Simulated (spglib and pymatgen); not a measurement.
Simulated powder pattern, Cu Kα1, λ = 1.54056 Å (kinematic, ideal powder, no thermal factors, no anomalous dispersion; the 14 strongest lines at most, above 1 %, up to 2θ = 90°):

```json
[
 {"2θ (°)": "36.51", "I/Imax (%)": "100"},
 {"2θ (°)": "36.77", "I/Imax (%)": "91"},
 {"2θ (°)": "37.92", "I/Imax (%)": "15"},
 {"2θ (°)": "38.78", "I/Imax (%)": "21"},
 {"2θ (°)": "40.10", "I/Imax (%)": "17"},
 {"2θ (°)": "41.17", "I/Imax (%)": "20"},
 {"2θ (°)": "41.41", "I/Imax (%)": "22"},
 {"2θ (°)": "42.29", "I/Imax (%)": "19"},
 {"2θ (°)": "42.48", "I/Imax (%)": "25"},
 {"2θ (°)": "42.91", "I/Imax (%)": "86"},
 {"2θ (°)": "44.74", "I/Imax (%)": "13"},
 {"2θ (°)": "53.85", "I/Imax (%)": "10"},
 {"2θ (°)": "61.39", "I/Imax (%)": "12"},
 {"2θ (°)": "61.49", "I/Imax (%)": "12"}
]
```

Task: Which structure gives this pattern?
A. V6GaGe, Pm-3 (No. 200), a = b = c = 4.7502 Å, α = β = γ = 90.00°
B. Zr2(V2Sb3)3, P4/nmm, origin choice 1 (No. 129), a = b = 9.7666 Å, c = 7.2415 Å, α = β = γ = 90.00°
C. Zr2Nb3Ge4, Pnma (No. 62), a = 6.8749 Å, b = 13.5353 Å, c = 6.9847 Å, α = β = γ = 90.00°
D. Zr2V3Ge4, Pnma (No. 62), a = 6.6478 Å, b = 12.7580 Å, c = 6.7638 Å, α = β = γ = 90.00°

Result: D, Zr2V3Ge4, Pnma (No. 62), a = 6.6478 Å, b = 12.7580 Å, c = 6.7638 Å, α = β = γ = 90.00°

Other candidates: V6GaGe, DFT-relaxed, Materials Project mp-1216436; Zr2(V2Sb3)3, DFT-relaxed, Materials Project mp-29785; Zr2Nb3Ge4, DFT-relaxed, Materials Project mp-540755.

Coordinates from mp-1202025 of the Materials Project (computed, not measured). (spglib and pymatgen; tolerance 0.01 Å.)
